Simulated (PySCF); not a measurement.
Gas-phase reaction: 3 SiO2 + SiF4 → 2 F2O + 4 SiO

Computed with PySCF and rigid-rotor harmonic-oscillator thermochemistry at 1 bar. 'Table' is the NASA 1993 thermochemical table (part measured, part estimated). After a fit of one offset per element over all species, the range-separated, M06-2X, PBE0/def2-QZVP and CCSD(T)/def2-TZVPP enthalpies, where run, lie to one side of the table for SiO2 (+35 kJ/mol): a fault of the table's entry, another state or a shared error of the levels is possible; this was not checked at source. † marks an energy on the PBE0/def2-TZVP geometry and frequencies; other levels use their own. CCSD(T) freezes the core. 6-31G* has spherical d functions here. All species are closed-shell singlets. CCSD(T) isn't extrapolated to the basis-set limit; its ΔH°(298 K) is 1884.9 kJ in def2-SVP and 2076.0 kJ in def2-TZVPP. The harmonic model lacks anharmonicity and excited electronic states, which grow with temperature; levels with a mode under 35 cm⁻¹ are left out. The table's entry may be an old estimate for SiO2, F2O, SiO (not checked at source). Warning, large T1 diagnostic: SiO, SiO2 (CCSD(T)/def2-SVP†).

log10 K (1 bar standard state):

```
T (K)   table  BLYP/def2-TZVP†  CCSD(T)/def2-SVP†  HF/6-31G*
-----  ------  ---------------  -----------------  ---------
500    -208.2           -181.6             -178.2     -194.4
800    -123.0           -106.7             -104.5     -114.6
1000    -94.7            -81.8              -80.0      -88.1
1800    -44.5            -37.8              -36.8      -41.2
2000    -38.3            -32.3              -31.4      -35.4
```
Ten kJ in ΔG° is worth 1.04 decades in K at 500 K and 0.26 at 2000 K.
